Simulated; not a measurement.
dysprosium atom (Dy), quintet (core potentials on Dy); CAM-B3LYP/def2-SVP.

The input:
Input for the program:
```yaml
crystal:
  periodic: [false, false, false]
  atoms:
    - {symbol: Dy, position_ang: [0.00000000, 0.00000000, 0.00000000]}
basis:
  gaussian:
    orbitals: def2-SVP
hamiltonian:
  xc: cam_b3lyp
magnetization: {spin_polarized: true, initial_magnetization: 4}
```

Task: Predict the main parts of the log of this run.

Result: 
```
Functional definition: CAM-B3LYP
basis functions trapped inside cores are left out: 1
578 factors; integrals over basis functions are off by at most 1.9e-4 eV
118 factors; integrals over basis functions are off by at most 5.6e-5 eV
mean field evaluation 1: about -24060.7102 eV, gradient 2.0e1 eV
mean field evaluation 2: about -24061.0978 eV, gradient 2.5e1 eV
mean field evaluation 4: about -24062.1183 eV, gradient 3.5e0 eV
mean field evaluation 8: about -24063.7254 eV, gradient 1.4e0 eV
mean field evaluation 16: about -24063.7654 eV, gradient 3.2e0 eV
mean field evaluation 32: about -24063.8186 eV, gradient 2.3e-5 eV
mean field evaluation 64: about -24063.8186 eV, gradient 2.4e-5 eV
mean field -24063.81861338 eV, -884.3290229996 hartree, gradient 2.4e-5 eV, S^2 6.003630; 6 other end points of the search recorded, 0 dependent functions left out
reference -24063.81868137 eV, -884.3290254982 hartree; 21, 17 occupied and 56, 60 virtual orbitals, 578 factors
Total energy: -24063.81868137 eV, -884.3290254982 hartree
```
